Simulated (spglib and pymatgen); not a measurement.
Film: TbAl3Cu2, P6/mmm (No. 191), a = b = 5.3133 Å, c = 4.0279 Å, α = β = 90.00°, γ = 120.00°.

Substrate: TiO2, P4₂/mnm (No. 136), a = b = 4.5998 Å, c = 2.9592 Å, α = β = γ = 90.00°; face (110).

Question: Find a small coincidence cell for low-index faces of TbAl3Cu2 on TiO2 (110), and its misfit.

Answer: This is not unique; one that fits is lattice matching after Zur and McGill, cells up to 250 Å², about 3 % in length and 1 % in angle, strain as put on the film; geometry alone, chemistry at the interface ignored.

```csv
film face,film meshes,substrate meshes,area (Å²),side 1 (Å),side 2 (Å),angle (°),strain 1 (%),strain 2 (%)
(001),none,–,–,–,–,–,–,–
(100),8,9,173.3,13.34,13.51,74.0,+0.1,+1.3
(110),none,–,–,–,–,–,–,–
(101),6,10,192.5,13.01,16.16,66.3,-2.4,+1.4
```

TiO2: Structure: Materials Project mp-2657, relaxed with DFT.

The structure is the DFT-relaxed one (GGA, GGA+U or r2SCAN) of Materials Project entry mp-1208292. (spglib and pymatgen; tolerance 0.01 Å.)
